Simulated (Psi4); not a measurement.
cyanogen (C₂N₂), singlet, geometry from GFN2-xTB; HF/6-31G* (Psi4 1.11).

Here is a job for Psi4.
```
memory 2 GB

molecule mol {
0 1
N    -0.000000   -0.000000   -1.835109
C    -0.000000   -0.000000   -0.689099
C     0.000000    0.000000    0.689099
N     0.000000    0.000000    1.835109
}

set {
  basis 6-31g*
  reference rhf
  scf_type pk
  puream true
  d_convergence 1e-8
}

energy('scf')
print_variables()
```

It wrote (shortened):

```
   => Loading Basis Set <=

    Name: 6-31G*
    Role: ORBITAL
    Keyword: BASIS

         ---------------------------------------------------------
                                   SCF
               by Justin Turney, Rob Parrish, Andy Simmonett
                          and Daniel G. A. Smith
                              RHF Reference
         ---------------------------------------------------------

  ==> Geometry <==

    Molecular point group: d2h
    Full point group: D_inf_h

    Geometry (in Angstrom), charge = 0, multiplicity = 1:

       Center              X                  Y                   Z               Mass
    ------------   -----------------  -----------------  -----------------  -----------------
         N            0.000000000000     0.000000000000    -1.835109000000    14.003074004430
         C            0.000000000000     0.000000000000    -0.689099000000    12.000000000000
         C            0.000000000000     0.000000000000     0.689099000000    12.000000000000
         N            0.000000000000     0.000000000000     1.835109000000    14.003074004430

  Running in d2h symmetry.

  Rotational constants: A = ************  B =      0.15947  C =      0.15947 [cm^-1]
  Rotational constants: A = ************  B =   4780.77062  C =   4780.77062 [MHz]
  Nuclear repulsion =   77.284916282331608

  Charge       = 0
  Multiplicity = 1
  Electrons    = 26
  Nalpha       = 13
  Nbeta        = 13

  ==> Algorithm <==

  SCF Algorithm Type is PK.
  DIIS enabled.
  MOM disabled.
  Fractional occupation disabled.
  Guess Type is SAD.
  Energy threshold   = 1.00e-06
  Density threshold  = 1.00e-08
  Integral threshold = 1.00e-12

  ==> Primary Basis <==

  Basis Set: 6-31G*
    Blend: 6-31G*
    Number of shells: 24
    Number of basis functions: 56
    Number of Cartesian functions: 60
    Spherical Harmonics?: true
    Max angular momentum: 2

  ==> Integral Setup <==

  Using in-core PK algorithm.
   Calculation information:
      Number of atoms:                   4
      Number of AO shells:              24
      Number of primitives:             60
      Number of atomic orbitals:        60
      Number of basis functions:        56

      Integral cutoff                 1.00e-12
      Number of threads:                 1

  Performing in-core PK
  Using 2548812 doubles for integral storage.
  We computed 42322 shell quartets total.
  Whereas there are 45150 unique shell quartets.

  ==> DiskJK: Disk-Based J/K Matrices <==

[...]
   @RHF iter   4:  -184.58915627141675   -5.19034e-04   2.20783e-04 DIIS/ADIIS
   @RHF iter   5:  -184.58917924401504   -2.29726e-05   5.22589e-05 DIIS
   @RHF iter   6:  -184.58918044742154   -1.20341e-06   1.40213e-05 DIIS
   @RHF iter   7:  -184.58918051028974   -6.28682e-08   3.04634e-06 DIIS
   @RHF iter   8:  -184.58918051398646   -3.69673e-09   3.57309e-07 DIIS
   @RHF iter   9:  -184.58918051404896   -6.24993e-11   2.77437e-08 DIIS
   @RHF iter  10:  -184.58918051404936   -3.97904e-13   3.19251e-09 DIIS
  Energy and wave function converged.

  ==> Post-Iterations <==

    Orbital Energies [Eh]
    ---------------------

    Doubly Occupied:

[...]
       1B3g   -0.496033

    Virtual:

[...]
      14B1u    4.110399

    Final Occupation by Irrep:
             Ag   B1g   B2g   B3g    Au   B1u   B2u   B3u
    DOCC [     5,    0,    1,    1,    0,    4,    1,    1 ]
    NA   [     5,    0,    1,    1,    0,    4,    1,    1 ]
    NB   [     5,    0,    1,    1,    0,    4,    1,    1 ]

  @RHF Final Energy:  -184.58918051404936

   => Energetics <=

    Nuclear Repulsion Energy =             77.2849162823316078
    One-Electron Energy =                -401.6684372661360385
    Two-Electron Energy =                 139.7943404697550704
    Total Energy =                       -184.5891805140493602

Computation Completed

Properties will be evaluated at   0.000000,   0.000000,   0.000000 [a0]

Properties computed using the SCF density matrix

 Multipole Moments:

 ------------------------------------------------------------------------------------
     Multipole            Electronic (a.u.)      Nuclear  (a.u.)        Total (a.u.)
 ------------------------------------------------------------------------------------

 L = 1.  Multiply by 2.5417464519 to convert [e a0] to [Debye]
 Dipole X            :          0.0000000            0.0000000            0.0000000
 Dipole Y            :          0.0000000            0.0000000            0.0000000
 Dipole Z            :          0.0000000           -0.0000000           -0.0000000
 Magnitude           :                                                    0.0000000

 ------------------------------------------------------------------------------------

  Variable Map:
  ----------------------------------------------------------------------------
[...]
  Array Variable Map:
  ----------------------------------------------------------------------------
[...]
[...]
```
